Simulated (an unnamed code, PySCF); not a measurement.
Gas-phase reaction (SMILES): FC(F)(F)[Si](F)(F)F [trifluoro(trifluoromethyl)silane] + Cl (HCl) → F[Si](F)(F)Cl [chloro(trifluoro)silane] + FC(F)F; hydrogen chloride cleaves one Si-C bond, a model of a ligand-exchange step.

Geometries: B3LYP-D3(BJ)/def2-TZVP minima from the unnamed code, one conformer each, not searched for the lowest. Valence correlation only, unless marked. Spin-orbit coupling is left out. Non-relativistic. CBS marks a two-point X^-3 extrapolation of the correlation energy; Hartree-Fock from the larger set. Thermal terms are rigid-rotor harmonic-oscillator values from B3LYP-D3(BJ) frequencies (unnamed code or PySCF) at 298.15 K and 1 atm. 1 Eh = 627.5095 kcal/mol.

```json
[
 {"species": "FC(F)(F)[Si](F)(F)F", "E, CCSD(T)/CBS(cc-pV(T+d)Z,cc-pV(Q+d)Z) (unnamed code) (Eh)": "-926.07308", "E, PBE0-D4/def2-TZVPD (unnamed code + dftd4) (Eh)": "-926.44455", "H - E (Eh)": "0.03268"},
 {"species": "Cl (HCl)", "E, CCSD(T)/CBS(cc-pV(T+d)Z,cc-pV(Q+d)Z) (unnamed code) (Eh)": "-460.37849", "E, PBE0-D4/def2-TZVPD (unnamed code + dftd4) (Eh)": "-460.66608", "H - E (Eh)": "0.01000"},
 {"species": "F[Si](F)(F)Cl", "E, CCSD(T)/CBS(cc-pV(T+d)Z,cc-pV(Q+d)Z) (unnamed code) (Eh)": "-1048.48822", "E, PBE0-D4/def2-TZVPD (unnamed code + dftd4) (Eh)": "-1049.09518", "H - E (Eh)": "0.01742"},
 {"species": "FC(F)F", "E, CCSD(T)/CBS(cc-pV(T+d)Z,cc-pV(Q+d)Z) (unnamed code) (Eh)": "-338.01857", "E, PBE0-D4/def2-TZVPD (unnamed code + dftd4) (Eh)": "-338.06892", "H - E (Eh)": "0.02949"}
]
```

Q: Work out ΔE and ΔH at 298.15 K at the first level, then ΔH at the second.

A: 
1. ΔE = [(-1048.48822) + (-338.01857)] - [(-926.07308) + (-460.37849)] = -0.05522 Eh = -34.7 kcal/mol at CCSD(T)/CBS(cc-pV(T+d)Z,cc-pV(Q+d)Z).
2. The terms H - E add up to 0.00423 Eh, so ΔH = (-0.05522 + (0.00423))×627.5095 = -32.0 kcal/mol.
3. At PBE0-D4/def2-TZVPD the same steps give ΔE = -33.6 and ΔH = -30.9 kcal/mol, a shift of +1.1 from the first level.
4. These values are not checked against measurement here, since the tables used lack a sound gas-phase enthalpy of formation for at least one species.
